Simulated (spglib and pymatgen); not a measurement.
```cif
data_N24P8Ti8
_chemical_formula_sum 'Ti8 P8 N24'
_space_group_name_H-M_alt 'C2/c'
_space_group_IT_number 15
_space_group_name_Hall '-C 2yc'
_cell_length_a 9.34859
_cell_length_b 8.65236
_cell_length_c 4.96098
_cell_angle_alpha 90.000
_cell_angle_beta 101.681
_cell_angle_gamma 90.000
loop_
_atom_site_label
_atom_site_type_symbol
_atom_site_symmetry_multiplicity
_atom_site_Wyckoff_symbol
_atom_site_fract_x
_atom_site_fract_y
_atom_site_fract_z
_atom_site_occupancy
Ti1 Ti 4 e 0.00000 0.71539 0.25000 1
Ti2 Ti 4 e 0.00000 0.10360 0.25000 1
P1 P 8 f 0.20039 0.41314 0.29358 1
N1 N 8 f 0.14594 0.56417 0.09105 1
N2 N 8 f 0.12031 0.09517 0.63926 1
N3 N 8 f 0.12006 0.26613 0.13140 1
```

Question: How many optical modes are there at Γ, of which symmetry, and which show in IR and Raman spectra?

Answer: Point group 2/m, 20 atoms in the primitive cell, 60 modes. Γ = 14Ag + 16Bg + 14Au + 16Bu. Acoustic: Au + 2Bu. IR active: 13Au + 14Bu. Raman active: 14Ag + 16Bg. Silent: none. (Labels as in phonopy's character tables, standard setting.)

Structure: Materials Project mp-989624, relaxed with DFT. Analysis: spglib and pymatgen, 0.01 Å.
